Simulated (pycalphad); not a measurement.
## Phase fractions of Al-6.868Cu-15.33Zn (wt.%)

Computed with pycalphad from the COST 507 light-alloy database (1999), at 1 atm. These are 1990s assessments: newer ones move some temperatures and phases. Not assessed as a whole: an extrapolation from subsystems, which can miss ternary compounds. Amounts are mole fractions of atoms. Kinetics are ignored, which matters at the lower temperatures.

| T (°C) | liquid | fcc | bcc | ALCU_THETA | hcp (Zn) |
|---|---|---|---|---|---|
| 627 | 1.000 | - | - | - | - |
| 587 | 0.477 | 0.523 | - | - | - |
| 547 | 0.195 | 0.805 | - | - | - |
| 507 | - | 0.908 | 0.092 | - | - |
| 467 | - | 0.902 | 0.098 | - | - |
| 427 | - | 0.896 | 0.104 | - | - |
| 387 | - | 0.889 | 0.089 | 0.022 | - |
| 347 | - | 0.884 | 0.077 | 0.039 | - |
| 307 | - | 0.880 | 0.069 | 0.051 | - |
| 267 | - | 0.877 | 0.065 | 0.058 | - |
| 227 | - | 0.873 | 0.065 | 0.062 | - |
| 187 | - | 0.868 | 0.067 | 0.064 | - |
| 147 | - | 0.855 | - | 0.100 | 0.045 |
| 107 | - | 0.844 | - | 0.100 | 0.056 |

Database names, with the compositions (at.%) that they take in these runs: ALCU_THETA: Al 67 Cu 33.
